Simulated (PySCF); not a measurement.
Gas-phase reaction: 3 Si2H6 = c-Si3H6 + 3 SiH4

Method: PySCF energies plus ideal-gas RRHO corrections (1 bar). † marks an energy on the PBE0/def2-TZVP geometry and frequencies. MP2 freezes the core. All species are closed-shell singlets. B3LYP is the form with VWN-RPA correlation. c-Si3H6: computed as isolated molecules; such fragments, hydroxides, amides, oligomers or adducts are transient or little studied in the gas. MP2 isn't extrapolated to the basis-set limit; its ΔH°(298 K) is 122.2 kJ in def2-SVP and 126.0 kJ in def2-TZVPP. The harmonic model lacks anharmonicity and excited electronic states, which grow with temperature; levels with a mode under 35 cm⁻¹ are left out. Internal rotation in Si2H6 is treated as a harmonic vibration of one conformer, which makes the entropy rough.

ΔH° and ΔS° at 298 K: B3LYP/def2-TZVP† 128 kJ, 100 J/K; BLYP/def2-TZVP† 120 kJ, 100 J/K; HF/def2-TZVP† 140 kJ, 100 J/K; M06-2X/def2-TZVP† 128 kJ, 100 J/K; MP2/def2-SVP† 122 kJ, 100 J/K.

### Question
With the heat capacities included, give log10 K (1 bar) at 800, 1000, 1400, 1600, 1800 K from B3LYP/def2-TZVP†, BLYP/def2-TZVP†, HF/def2-TZVP†, M06-2X/def2-TZVP†, MP2/def2-SVP†.

### Answer
```
T (K)  B3LYP/def2-TZVP†  BLYP/def2-TZVP†  HF/def2-TZVP†  M06-2X/def2-TZVP†  MP2/def2-SVP†
-----  ----------------  ---------------  -------------  -----------------  -------------
800                -3.3             -2.8           -4.2               -3.4           -3.0
1000               -1.8             -1.4           -2.4               -1.8           -1.5
1400               -0.1              0.2           -0.5               -0.1            0.1
1600                0.5              0.7            0.0                0.4            0.6
1800                0.8              1.1            0.5                0.8            1.0
```
